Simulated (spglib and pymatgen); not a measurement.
Na2BeGeO4 in P2₁/c

Space group P2₁/c (No. 14); a = 7.2838 Å, b = 5.0867 Å, c = 10.2530 Å, α = γ = 90.00°, β = 90.43°

| atom | site | symmetry | x | y | z |
|---|---|---|---|---|---|
| Na | 4e | 1 | 0.0009 | 0.7072 | 0.3915 |
| Na | 4e | 1 | 0.2618 | 0.1813 | 0.3611 |
| Be | 4e | 1 | 0.4995 | 0.1565 | 0.0871 |
| Ge | 4e | 1 | 0.2797 | 0.6555 | 0.1594 |
| O | 4e | 1 | 0.5466 | 0.3321 | 0.4263 |
| O | 4e | 1 | 0.3135 | 0.3142 | 0.1254 |
| O | 4e | 1 | 0.6846 | 0.2167 | 0.1706 |
| O | 4e | 1 | 0.0520 | 0.7378 | 0.1219 |

Question: Expand the sites to the full conventional cell.

Answer: 32 atoms, in fractional coordinates:

| atom | x | y | z |
|---|---|---|---|
| Na | 0.0009 | 0.7072 | 0.3915 |
| Na | 0.0009 | 0.7928 | 0.8915 |
| Na | 0.9991 | 0.2072 | 0.1085 |
| Na | 0.9991 | 0.2928 | 0.6085 |
| Na | 0.2618 | 0.1813 | 0.3611 |
| Na | 0.2618 | 0.3187 | 0.8611 |
| Na | 0.7382 | 0.6813 | 0.1389 |
| Na | 0.7382 | 0.8187 | 0.6389 |
| Be | 0.4995 | 0.1565 | 0.0871 |
| Be | 0.4995 | 0.3435 | 0.5871 |
| Be | 0.5005 | 0.6565 | 0.4129 |
| Be | 0.5005 | 0.8435 | 0.9129 |
| Ge | 0.2797 | 0.6555 | 0.1594 |
| Ge | 0.2797 | 0.8445 | 0.6594 |
| Ge | 0.7203 | 0.1555 | 0.3406 |
| Ge | 0.7203 | 0.3445 | 0.8406 |
| O | 0.4534 | 0.6679 | 0.5737 |
| O | 0.4534 | 0.8321 | 0.0737 |
| O | 0.5466 | 0.1679 | 0.9263 |
| O | 0.5466 | 0.3321 | 0.4263 |
| O | 0.3135 | 0.1858 | 0.6254 |
| O | 0.3135 | 0.3142 | 0.1254 |
| O | 0.6865 | 0.6858 | 0.8746 |
| O | 0.6865 | 0.8142 | 0.3746 |
| O | 0.3154 | 0.7167 | 0.3294 |
| O | 0.3154 | 0.7833 | 0.8294 |
| O | 0.6846 | 0.2167 | 0.1706 |
| O | 0.6846 | 0.2833 | 0.6706 |
| O | 0.0520 | 0.7378 | 0.1219 |
| O | 0.0520 | 0.7622 | 0.6219 |
| O | 0.9480 | 0.2378 | 0.3781 |
| O | 0.9480 | 0.2622 | 0.8781 |

Structure: Materials Project mp-18197, relaxed with DFT. (spglib and pymatgen; tolerance 0.01 Å.)
